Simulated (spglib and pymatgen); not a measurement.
Tb₄Zn₅Ge₆ in Cmc2₁

Space group Cmc2₁ (No. 36); a = 4.267 Å, b = 18.520 Å, c = 15.847 Å, α = β = γ = 90.00°

```tsv
atom	site	symmetry	x	y	z
Tb	4a	m..	0.0000	0.6796	0.4919
Tb	4a	m..	0.0000	0.4671	0.1788
Tb	4a	m..	0.0000	0.6723	0.1334
Tb	4a	m..	0.0000	0.4667	0.4493
Zn	4a	m..	0.0000	0.0748	0.3955
Zn	4a	m..	0.0000	0.2099	0.3220
Zn	4a	m..	0.0000	0.3531	0.3173
Zn	4a	m..	0.0000	0.0686	0.2317
Zn	4a	m..	0.0000	0.1556	0.6763
Ge	4a	m..	0.0000	0.0679	0.5500
Ge	4a	m..	0.0000	0.2757	0.1782
Ge	4a	m..	0.0000	0.0699	0.0738
Ge	4a	m..	0.0000	0.6156	0.3137
Ge	4a	m..	0.0000	0.0591	0.8136
Ge	4a	m..	0.0000	0.2884	0.4556
```

### Question
What layers does a cut along (100) meet, and what is the surface unit cell?

### Answer
Surface mesh 15.847 Å × 18.520 Å, angle 90.0°, area 293.49 Å². The stacking repeats (up to a lateral shift) every 2.133 Å. Layers (atoms within 0.1 Å grouped), per mesh:

```
layer  height (Å)          atoms  gap to next (Å)
-----  ----------  -------------  ---------------
1            0.00  Ge12 Tb8 Zn10             2.13
```

The structure is the DFT-relaxed one (GGA, GGA+U or r2SCAN) of Materials Project entry mp-567401. Analysis: spglib and pymatgen, 0.01 Å.
